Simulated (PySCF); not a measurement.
Gas-phase reaction: SiCl₃ → SiCl₂ + Cl

Method: PySCF energies plus ideal-gas RRHO corrections (1 bar). The comparison is the NASA 1993 polynomial table, which mixes measured and estimated data. After a fit of one offset per element over all species, the range-separated, M06-2X, PBE0/def2-QZVP and CCSD(T)/def2-TZVPP enthalpies, where run, lie to one side of the table for SiCl₃ (+68 kJ/mol): a fault of the table's entry, another state or a shared error of the levels is possible; this was not checked at source. † marks an energy on the PBE0/def2-TZVP geometry and frequencies; other levels use their own. Open shells (unrestricted): SiCl₃ (multiplicity 2), Cl (multiplicity 2); the rest are closed-shell singlets. Spin-orbit splitting is ignored; it lowers the true energy and changes the entropy of Cl. For this reaction the table lies outside the span of B3LYP, CCSD(T), M06-2X, MP2, PBE0, r2SCAN, ωB97M-V, ωB97X-V in their largest bases here; which side is off was not settled. The table's entry may be an old estimate for SiCl₃, SiCl₂ (not checked at source).

BLYP/def2-TZVP† gives ΔH°(298 K) = 248.5 kJ.

Task: What does PBE/def2-SVP give, and where does the table lie?

Result: PBE/def2-SVP: 282.3 kJ. Table: 343.1 kJ.
